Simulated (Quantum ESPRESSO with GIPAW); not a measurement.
**Ac2O3: NMR parameters from first principles**

Aim: the magnetic shielding of every site in Ac2O3.

Main program and level: Quantum ESPRESSO with GIPAW 8.0dev (patched build); DFT, PBEsol, plane-wave PAW (pslibrary 1.0.0 recipes), scalar-relativistic, GIPAW; a patched development version of the program.

### 1. The starting structure

The structure is trigonal, space group P-3m1 (No. 164). Conventional cell: a = 4.080 Å, b = 4.080 Å, c = 6.300 Å, α = 90.00°, β = 90.00°, γ = 120.00°. Nearest to Ac lie 7 O at 2.46 to 2.82 Å. Nearest to O lie 4 Ac at 2.46 to 2.50 Å. Nearest to O lie 6 Ac at 2.82 Å. Farther neighbours and most contacts between anions are not listed.

The cell is an entry of the Crystallography Open Database; it need not be the form that is stable at ambient conditions.

This structure had its atoms relaxed beforehand (DFT, PBEsol, plane-wave PAW (pslibrary 1.0.0 recipes), Quantum ESPRESSO with GIPAW), starting from the database entry, since shieldings follow bond lengths closely.

### 2. The SCF step

GIPAW is a response on top of the ground state, so the wavefunctions come first. Their errors pass straight into the induced current, hence the tight threshold. No empty states are asked for: the response is solved without them. The mesh has a spacing of 0.36 Å⁻¹ at most. The PAW files were made with ld1.x from the pslibrary 1.0.0 recipes, with GIPAW reconstruction switched on.

The input, scf.in:

```
&control
  calculation = 'scf'
  prefix = 'x'
  outdir = './tmp/'
  pseudo_dir = './'
/
&system
  ibrav = 0
  nat = 5
  ntyp = 2
  ecutwfc = 55
  ecutrho = 330
  nbnd = 20
/
&electrons
  conv_thr = 1.0d-10
  mixing_beta = 0.7
  electron_maxstep = 100
/
ATOMIC_SPECIES
  Ac 227.028 Ac.pbesol-spfn-kjpaw_psl.1.0.0-gipaw.UPF
  O 15.999 O.pbesol-n-kjpaw_psl.1.0.0-gipaw.UPF
CELL_PARAMETERS angstrom
  4.08000000 0.00000000 0.00000000
  -2.04000000 3.53338365 0.00000000
  0.00000000 0.00000000 6.30000000
ATOMIC_POSITIONS crystal
  Ac 0.66666667 0.33333333 0.75387997
  Ac 0.33333333 0.66666667 0.24612003
  O 0.66666667 0.33333333 0.35630934
  O 0.33333333 0.66666667 0.64369066
  O -0.00000000 -0.00000000 0.00000000
K_POINTS automatic
  5 5 3 1 1 1
```

On the command line:

```console
> mpirun -np 4 pw.x -nk 4 -in scf.in > scf.out
```

The log of the run:

```text
using ibrav=0 with symmetry is DISCOURAGED, use correct ibrav instead

     bravais-lattice index     =            0
     lattice parameter (alat)  =       7.7101  a.u.
     unit-cell volume          =     612.8979 (a.u.)^3
     number of atoms/cell      =            5
     number of atomic types    =            2
     number of electrons       =        40.00
     number of Kohn-Sham states=           20
     kinetic-energy cutoff     =      55.0000  Ry
     charge density cutoff     =     330.0000  Ry
     scf convergence threshold =      1.0E-10
     mixing beta               =       0.7000
     number of iterations used =            8  plain     mixing
     Exchange-correlation= SLA-PW-PSX-PSC
                           (   1   4  10   8   0   0   0)
[...]
Ac               11.00   227.02800     Ac( 1.00)
     O                 6.00    15.99900     O ( 1.00)

     12 Sym. Ops., with inversion, found
[...]
number of k points=    24
[...]
Dense  grid:    62073 G-vectors     FFT dimensions: (  45,  45,  72)

     Smooth grid:    33741 G-vectors     FFT dimensions: (  40,  40,  60)

     Check: negative core charge=   -0.000002

     Initial potential from superposition of free atoms

     starting charge      39.9846, renormalised to      40.0000
     Starting wfcs are   38 randomized atomic wfcs

     Self-consistent Calculation

     iteration #  1     ecut=    55.00 Ry     beta= 0.70
     Davidson diagonalization with overlap
     ethr =  1.00E-02,  avg # of iterations =  1.0

     total energy              =   -1973.01185298 Ry
     estimated scf accuracy    <       1.95227492 Ry

     iteration #  2     ecut=    55.00 Ry     beta= 0.70
     Davidson diagonalization with overlap
     ethr =  4.88E-03,  avg # of iterations =  6.1

     total energy              =   -1973.55528938 Ry
     estimated scf accuracy    <       4.45821913 Ry

     iteration #  3     ecut=    55.00 Ry     beta= 0.70
     Davidson diagonalization with overlap
     ethr =  4.88E-03,  avg # of iterations =  2.3

     total energy              =   -1973.29762653 Ry
     estimated scf accuracy    <       1.04146018 Ry

[...]
total energy              =   -1974.22043896 Ry
[...]
iteration # 52     ecut=    55.00 Ry     beta= 0.70
     Davidson diagonalization with overlap
     ethr =  3.72E-13,  avg # of iterations =  2.0

     total energy              =   -1974.22043896 Ry
     estimated scf accuracy    <          4.4E-10 Ry

     iteration # 53     ecut=    55.00 Ry     beta= 0.70
     Davidson diagonalization with overlap
     ethr =  3.72E-13,  avg # of iterations =  5.1

     End of self-consistent calculation
     [one-electron energies left out]

!    total energy              =   -1974.22043896 Ry
     total all-electron energy =   -103241.291149 Ry
     estimated scf accuracy    <          2.4E-12 Ry

     The total energy is the sum of the following terms:
     one-electron contribution =     -19.45803558 Ry
     hartree contribution      =      39.21020377 Ry
     xc contribution           =    -111.51055768 Ry
     ewald contribution        =    -189.09366448 Ry
     one-center paw contrib.   =   -1693.36838499 Ry

     convergence has been achieved in  53 iterations
[...]
JOB DONE.
```

Wall time 3 min (4 MPI ranks of Arm Neoverse V1, shared host); peak memory 1.2 GiB.

It converged in 53 cycles to an estimated accuracy of 2e-12 Ry, on 24 irreducible k-points.

### 3. Magnetic response

The job finds the current that a weak uniform field induces (applied as a long wave, q_gipaw) and the field that this current makes at each nucleus. On atoms with p or d valence electrons much of the paramagnetic part arises close to the nucleus, where the PAW partial waves rebuild the true states. pawproj makes the reconstruction use the PAW data sets' own projectors.

The input, nmr.in:

```
&inputgipaw
  job = 'nmr'
  prefix = 'x'
  tmp_dir = './tmp/'
  restart_mode = 'from_scratch'
  verbosity = 'low'
  q_gipaw = 0.01
  spline_ps = .true.
  conv_threshold = 1.0d-11
  use_nmr_macroscopic_shape = .false.
  pawproj(1) = .true.
  pawproj(2) = .true.
/
```

On the command line:

```console
> mpirun -np 4 gipaw.x -in nmr.in > nmr.out
```

The log of the run:

```text
[banner, memory and clock lines left out]
[a note of our patched build left out]

     Parallelizing q-star over 1 images

     IMPORTANT: XC functional enforced from input :
     Exchange-correlation= PBESOL
                           (   1   4  10   8   0   0   0)
     Any further DFT definition will be discarded
     Please, verify this is what you really want

     Check: negative core charge=   -0.000002
[...]
projs nearly linearly dependent: l=0  n1,n2= 1, 2  s=  0.99517504
[...]
WARNING: some symmetry operations do not permute x, y and z, so the susceptibility and the shape term are
     wrong: all shieldings move alike (in wurtzite BN nosym gave 13 and 6 ppm more at 3 and 6 points an axis).
     Run pw.x with nosym, and raise the mesh until the susceptibility stays

     alpha_pv=     64.2487 eV

     spline_ps is .false., expect some extrapolation errors

     q-space interpolation up to    66.00 Rydberg

     GIPAW job: nmr
     NMR macroscopic correction: no
[...]
Computing the magnetic susceptibility     isolve=0    ethr=  0.1000E-10
     Starting from scratch
     k-point #    1 of    24      pool #  1    cpu time:       2.7
[...]
End of magnetic susceptibility calculation

     f-sum rule (1st term):
           -44.0458         -0.0000          0.0000
            -0.0000        -44.0458          0.0000
             0.0000          0.0000        -44.0426

     f-sum rule (2nd term):
             0.0479          0.0000          0.0000
             0.0000          0.0479         -0.0000
             0.0000          0.0000          0.0476

     f-sum rule (should be   -43.9995):
           -43.9979         -0.0000          0.0000
            -0.0000        -43.9979         -0.0000
             0.0000          0.0000        -43.9950

[... susceptibilities left out ...]
     Contributions to the NMR chemical shifts: -------------------------------

     Macroscopic shape contribution in ppm:                    0.00
             0.0000          0.0000          0.0000
             0.0000          0.0000          0.0000
             0.0000          0.0000          0.0000

     Core contribution in ppm:

     Atom  1  Ac  pos: (  0.500000  0.288675  1.164079)  core sigma:       12798.63
     Atom  2  Ac  pos: ( -0.000000  0.577350  0.380038)  core sigma:       12798.63
     Atom  3  O   pos: (  0.500000  0.288675  0.550184)  core sigma:         270.50
     Atom  4  O   pos: ( -0.000000  0.577350  0.993934)  core sigma:         270.50
     Atom  5  O   pos: (  0.000000  0.000000  0.000000)  core sigma:         270.50

     Bare contribution in ppm:

     Atom  1  Ac  pos: (  0.500000  0.288675  1.164079)  bare sigma:          46.77
[...]
Atom  2  Ac  pos: ( -0.000000  0.577350  0.380038)  bare sigma:          46.77
[...]
Atom  3  O   pos: (  0.500000  0.288675  0.550184)  bare sigma:        -114.01
[...]
Atom  4  O   pos: ( -0.000000  0.577350  0.993934)  bare sigma:        -114.01
[...]
Atom  5  O   pos: (  0.000000  0.000000  0.000000)  bare sigma:         -95.83
[...]
Diamagnetic contribution in ppm:

     Atom  1  Ac  pos: (  0.500000  0.288675  1.164079)  dia sigma:         -32.94
[...]
Atom  2  Ac  pos: ( -0.000000  0.577350  0.380038)  dia sigma:         -32.94
[...]
Atom  3  O   pos: (  0.500000  0.288675  0.550184)  dia sigma:          17.25
[...]
Atom  4  O   pos: ( -0.000000  0.577350  0.993934)  dia sigma:          17.25
[...]
Atom  5  O   pos: (  0.000000  0.000000  0.000000)  dia sigma:          16.87
[...]
Paramagnetic contribution in ppm:

     Atom  1  Ac  pos: (  0.500000  0.288675  1.164079)  para sigma:      -10967.64
[...]
Atom  2  Ac  pos: ( -0.000000  0.577350  0.380038)  para sigma:      -10967.64
[...]
Atom  3  O   pos: (  0.500000  0.288675  0.550184)  para sigma:        -329.28
[...]
Atom  4  O   pos: ( -0.000000  0.577350  0.993934)  para sigma:        -329.28
[...]
Atom  5  O   pos: (  0.000000  0.000000  0.000000)  para sigma:        -276.50
[...]
Paramagnetic US occ-occ contribution in ppm:

     Atom  1  Ac  pos: (  0.500000  0.288675  1.164079)  para_oo sigma:         -30.12
[...]
Atom  2  Ac  pos: ( -0.000000  0.577350  0.380038)  para_oo sigma:         -30.12
[...]
Atom  3  O   pos: (  0.500000  0.288675  0.550184)  para_oo sigma:           1.29
[...]
Atom  4  O   pos: ( -0.000000  0.577350  0.993934)  para_oo sigma:           1.29
[...]
Atom  5  O   pos: (  0.000000  0.000000  0.000000)  para_oo sigma:           1.48
[...]
Paramagnetic US L_R Q_R contribution in ppm:

     Atom  1  Ac  pos: (  0.500000  0.288675  1.164079)  para_lq sigma:        6746.58
[...]
Atom  2  Ac  pos: ( -0.000000  0.577350  0.380038)  para_lq sigma:        6746.58
[...]
Atom  3  O   pos: (  0.500000  0.288675  0.550184)  para_lq sigma:        -221.85
[...]
Atom  4  O   pos: ( -0.000000  0.577350  0.993934)  para_lq sigma:        -221.85
[...]
Atom  5  O   pos: (  0.000000  0.000000  0.000000)  para_lq sigma:        -224.22
[...]
Total NMR chemical shifts in ppm: ---------------------------------------
     (adopting the Simpson convention for anisotropy and asymmetry)-----------

     Atom  1  Ac  pos: (  0.500000  0.288675  1.164079)  Total sigma:        8561.27
          8895.5783          0.0000          0.0000
             0.0000       8895.5783         -0.0000
             0.0000         -0.0000       7892.6592

     Ac      1    anisotropy:  -1002.92    eta:    0.0000
[...]
Atom  2  Ac  pos: ( -0.000000  0.577350  0.380038)  Total sigma:        8561.27
[... its tensor is left out ...]
     Atom  3  O   pos: (  0.500000  0.288675  0.550184)  Total sigma:        -376.10
          -322.3168         -0.0000          0.0000
            -0.0000       -322.3168         -0.0000
             0.0000         -0.0000       -483.6742

     O       3    anisotropy:   -161.36    eta:    0.0000
[...]
Atom  4  O   pos: ( -0.000000  0.577350  0.993934)  Total sigma:        -376.10
[... its tensor is left out ...]
     Atom  5  O   pos: (  0.000000  0.000000  0.000000)  Total sigma:        -307.70
          -329.2801          0.0000          0.0000
             0.0000       -329.2801         -0.0000
            -0.0000         -0.0000       -264.5271

     O       5    anisotropy:     64.75    eta:    0.0000
[...]
```

Wall time 6.8 min (4 MPI ranks); peak memory 0.75 GiB; 27 min of CPU time.

The f-sum rule is met to 0.0045 of 44.0 (0.01 %). Converged shieldings require that this miss be small, but a small miss does not prove them. gipaw.x warns that with these symmetry operations the susceptibility and the shape term are unreliable; the other terms are not touched.

From the symmetric part of each tensor, with principal values σ11 ≤ σ22 ≤ σ33: σ_iso is their mean, the span is σ33 − σ11 and the skew 3(σ_iso − σ22)/span. (gipaw.x prints an anisotropy in another convention.)

| site | atom no. | atoms in cell | σ_iso (ppm) | span (ppm) | skew |
| --- | --- | --- | --- | --- | --- |
| Ac | 1 | 2 | 8561 | 1003 | -1.00 |
| O(1) | 3 | 2 | -376.1 | 161.4 | -1.00 |
| O(2) | 5 | 1 | -307.7 | 64.8 | 1.00 |

The macroscopic shape term is switched off. For a spherical sample the valence susceptibility of this run would add about 5 ppm to every site, a rough estimate, since the susceptibility converges slowly and lacks part of the PAW terms, above all in hexagonal and trigonal cells. Differences within the crystal don't depend on it, but shieldings of different compounds can't be compared to better than a few ppm without it.

An axis of order three or more runs through Ac, O(1) and O(2), so two principal values coincide and the skew is ±1. In this run the largest span among the lighter atoms is that of O(1) (site symmetry 3m), with principal values -483.7, -322.3 and -322.3 ppm.

How the isotropic values are made up (ppm). The core part is that of the free atom's core; bare is the current of the smooth valence states; the last two are what the PAW spheres add to the diamagnetic and the paramagnetic current:

| site | core | bare | reconstruction, dia | reconstruction, para |
| --- | --- | --- | --- | --- |
| Ac | 12798.6 | 46.8 | -32.9 | -4251.1 |
| O(1) | 270.5 | -114.0 | 17.3 | -549.8 |
| O(2) | 270.5 | -95.8 | 16.9 | -499.2 |

17O also has a quadrupolar coupling here. It is not given: on PAW files the efg job of this gipaw.x leaves out the augmentation charge of neighbouring atoms and can miss by tens of per cent.

### 4. From shieldings to shifts

Covalently bonded atoms count as neighbours within 1.18 times the sum of their radii. Otherwise a cation's neighbours lie within 1.2 times its shortest bond (1.3 for large cations, each anion's radius taken off where they differ), and an anion's are the cations that count it.

| site | atom no. | atoms in cell | surroundings | bonds (Å) | σ_iso (ppm) |
| --- | --- | --- | --- | --- | --- |
| Ac | 1 | 2 | AcO7 | 2.46 to 2.82 | 8561 |
| O(1) | 3 | 2 | bound to Ac4 | 2.46 to 2.50 | -376.1 |
| O(2) | 5 | 1 | bound to Ac6 | 2.820 | -307.7 |

By surroundings the O shieldings are 4-coordinate: -376.1; 6-coordinate: -307.7 ppm.

### 5. What the settings change

Each row names what was changed: another mesh tests the sampling of the zone; another functional shows how far the paramagnetic term hangs on the exchange-correlation form; another cutoff tests the basis.

Changes of σ_iso (ppm) against the run above (PBEsol, cutoffs 55 and 330 Ry, mesh 5×5×3, 39 min). Times are CPU times of pw.x and gipaw.x together, on 4 MPI ranks of Arm Neoverse V1, shared host; on a shared host they are rough.

| run | CPU time | f-sum miss | Ac | O(1) | O(2) |
| --- | --- | --- | --- | --- | --- |
| mesh 7×7×4 | 81 min | 0.0011 | -7.7 | -1.9 | -3.4 |
| PBE | 39 min | 0.0038 | +90.0 | +16.6 | +13.9 |
| cutoffs 70 and 420 Ry | 55 min | 0.0052 | -1.5 | +0.7 | +0.6 |

The largest move is +90.0 ppm, on Ac, from PBE.

### 6. Outcome

| Quantity | Value |
| --- | --- |
| 17O shielding without shape term | -376.1, -307.7 ppm |
| Ac shielding without shape term | 8561 ppm |

In words: 17O has 2 sites, in the ratio 2:1: O(1) (bound to Ac4) at a shielding of -376.1 and O(2) (bound to Ac6) at a shielding of -307.7 ppm, shape term left out. A shift needs a reference, δ = σ_ref − σ, fixed on measured compounds; for 17O of this kind at this level too few were at hand, or they scattered too widely about a line, so none is given. Going to mesh 7×7×4 changes no isotropic shielding by more than 7.7 ppm, a first measure of the error left in that respect. Going to cutoffs 70 and 420 Ry changes no isotropic shielding by more than 1.6 ppm, a first measure of the error left in that respect. The largest change with the functional is 90.0 ppm in absolute shielding; part of that drops out once each functional has its own reference line. Spin-orbit coupling is missing, which matters for Ac and for the light atoms bound to such centres. The scalar-relativistic files are used with non-relativistic response operators, which weighs most on the heavy atoms' own shieldings. This build of gipaw.x prints that it is not audited and that its numbers are no references by themselves. It also reports spline_ps as false although the input sets it; why was not traced. pw.x warned of eigenvalues not converged in some cycles of 1 ground-state run, which then met the threshold.

[Banner, clock, file and message-heading lines were taken out of the pw.x and gipaw.x logs.]

[Logs are printed without paths, hosts, clocks, repeated set-up lines and the standing remarks that a program may print on its own settings, such as how far it seeks lower states.]

[Hosts, paths, dates, database ids (printed as entryN), source tags and the programs' standing remarks are cut or masked in the printed files.]

[Where no reference line passes its bar on scatter, no shift is given, so a measured shift of this compound may stand uncompared.]
